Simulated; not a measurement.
Subject: the formation energy of Ti4O7 (P-1) from the elements. Reaction: 4 Ti (hcp) + 7/2 O2 (gas) → Ti4O7 (P-1). Negative: the products are lower in energy. The value is per atom of the solid.

Ti4O7 (P-1), 22 atoms in the cell; metallic (partly filled levels) with PBE; spin state with PBE: parallel moments, net moment 1.7 μB a cell, k-point mesh 6×6×6 on the run's own vectors.
```yaml
crystal:
  lattice:
    - [5.62687, 0.00905, 0.00374]
    - [1.77456, 6.71345, 0.00527]
    - [2.31822, 2.61146, 6.26297]
  atoms:
    - { symbol: Ti, position: [0.68669, 0.59652, 0.26121] }
    - { symbol: Ti, position: [0.31331, 0.40348, 0.73879] }
    - { symbol: Ti, position: [0.68437, 0.59573, 0.76415] }
    - { symbol: Ti, position: [0.31563, 0.40427, 0.23585] }
    - { symbol: Ti, position: [0.21492, 0.86753, 0.41619] }
    - { symbol: Ti, position: [0.78508, 0.13247, 0.58381] }
    - { symbol: Ti, position: [0.21698, 0.87697, 0.90789] }
    - { symbol: Ti, position: [0.78302, 0.12303, 0.09211] }
    - { symbol: O, position: [0.10734, 0.96544, 0.15416] }
    - { symbol: O, position: [0.89266, 0.03456, 0.84584] }
    - { symbol: O, position: [0.58518, 0.88520, 0.26329] }
    - { symbol: O, position: [0.41482, 0.11480, 0.73671] }
    - { symbol: O, position: [0.85386, 0.83610, 0.58838] }
    - { symbol: O, position: [0.14614, 0.16390, 0.41162] }
    - { symbol: O, position: [0.32786, 0.72263, 0.70185] }
    - { symbol: O, position: [0.67214, 0.27737, 0.29815] }
    - { symbol: O, position: [0.52579, 0.67262, 0.01885] }
    - { symbol: O, position: [0.47421, 0.32738, 0.98115] }
    - { symbol: O, position: [0.03441, 0.60372, 0.12986] }
    - { symbol: O, position: [0.96559, 0.39628, 0.87014] }
    - { symbol: O, position: [0.29489, 0.55263, 0.43323] }
    - { symbol: O, position: [0.70511, 0.44737, 0.56677] }
```

Ti (hcp, P6₃/mmc), 2 atoms in the cell; spin state with PBE: run without spin, k-point mesh 24×24×14 on the run's own vectors. Conventional cell: a = b = 2.940 Å, c = 4.654 Å, α = β = 90.00°, γ = 120.00°.

An isolated O2 molecule (triplet) in a box of 11 × 11 × 13 Å.

Computed with an electronic-structure code (plane waves, PAW), the program's default PAW set, cutoff 420 eV, 500 eV for r2SCAN. The structures are at rest with PBE; other levels are single points on them. Neutral cells; Fermi-Dirac smearing of at most 0.10 eV in the solids, energies taken to zero width. The lattices are those relaxed with PBE, so at other levels the solids can be strained, which adds to the spread. Larger cells are relaxed from a start prepared with the learned potential CHGNet, on a coarser mesh till forces fall under 0.03 eV/Å, which some starts already meet. A dispersion term (D3(BJ), or D4 for r2SCAN) was computed beside these levels and is taken off wherever the name lacks it. The PAW files were made for PBE and serve at the other functionals too. Space groups of crystals are read within 0.01 Å. Nuclei at rest; no vibrational terms. No structure search was made; lower ones may exist. No search over spin orders was made beyond those shown. The state moves with the level: Ti4O7 (P-1) has a net moment of 3.9 μB with r2SCAN and 1.7 μB with PBE. Where moments are parallel, another order may lie lower.

Q: Predict the value from PBE.

A: -2.97 eV/atom, for 4 Ti (hcp) + 7/2 O2 (gas) → Ti4O7 (P-1).

Q: What do the other levels give, and how wide is the spread?

A: 
```json
[
 {"Functional": "r2SCAN", "value (eV/atom)": "-3.27", "less PBE": "-0.30"}
]
```

The levels shown span 0.30 eV/atom, from r2SCAN (-3.27) to PBE (-2.97).

The program is an electronic-structure code.
